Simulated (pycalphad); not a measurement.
Source of the numbers: pycalphad with the COST 507 light-alloy database (1999); pressure 1 atm. The database dates from 1999; later assessments differ in places, in temperatures and in the compounds included. Diffusion is slow at the low end, where real alloys seldom reach equilibrium.

Molar enthalpy of Zn-4.85Cu (at.%) in equilibrium (SER reference):

```json
[
 {"T (K)": "850", "H (kJ/mol)": "21.51", "phases": "liquid"},
 {"T (K)": "825", "H (kJ/mol)": "20.72", "phases": "liquid"},
 {"T (K)": "800", "H (kJ/mol)": "19.94", "phases": "liquid"},
 {"T (K)": "775", "H (kJ/mol)": "19.05", "phases": "liquid + hcp"},
 {"T (K)": "750", "H (kJ/mol)": "17.55", "phases": "liquid + hcp"},
 {"T (K)": "725", "H (kJ/mol)": "16.19", "phases": "liquid + hcp"},
 {"T (K)": "700", "H (kJ/mol)": "14.93", "phases": "liquid + hcp"},
 {"T (K)": "675", "H (kJ/mol)": "9.11", "phases": "hcp (Zn) + hcp"},
 {"T (K)": "650", "H (kJ/mol)": "8.36", "phases": "hcp (Zn) + hcp"},
 {"T (K)": "625", "H (kJ/mol)": "7.61", "phases": "hcp (Zn) + hcp"},
 {"T (K)": "600", "H (kJ/mol)": "6.88", "phases": "hcp (Zn) + hcp"},
 {"T (K)": "575", "H (kJ/mol)": "6.15", "phases": "hcp (Zn) + hcp"},
 {"T (K)": "550", "H (kJ/mol)": "5.44", "phases": "hcp (Zn) + hcp"},
 {"T (K)": "525", "H (kJ/mol)": "4.73", "phases": "hcp (Zn) + hcp"},
 {"T (K)": "500", "H (kJ/mol)": "4.02", "phases": "hcp (Zn) + hcp"},
 {"T (K)": "475", "H (kJ/mol)": "3.33", "phases": "hcp (Zn) + hcp"},
 {"T (K)": "450", "H (kJ/mol)": "2.64", "phases": "hcp (Zn) + hcp"},
 {"T (K)": "425", "H (kJ/mol)": "1.96", "phases": "hcp (Zn) + hcp"},
 {"T (K)": "400", "H (kJ/mol)": "1.29", "phases": "hcp (Zn) + hcp"},
 {"T (K)": "375", "H (kJ/mol)": "0.63", "phases": "hcp (Zn) + hcp"},
 {"T (K)": "350", "H (kJ/mol)": "-0.03", "phases": "hcp (Zn) + hcp"},
 {"T (K)": "325", "H (kJ/mol)": "-0.68", "phases": "hcp (Zn) + hcp"},
 {"T (K)": "300", "H (kJ/mol)": "-1.33", "phases": "hcp (Zn) + hcp"}
]
```

Cooling from 800 K to 675 K, across the freezing range, releases 10.8 kJ/mol, or 166 J/g. The slope is 31 J/(mol K) in the liquid and 30 J/(mol K) just below the solidus, where it includes any heat of precipitation. Liquidus 779 K, solidus 694 K. Changes were sought between steps of 25 K, so a narrower field can be missed.

In Cu-Zn the hcp model also describes the ε phase near CuZn₄.
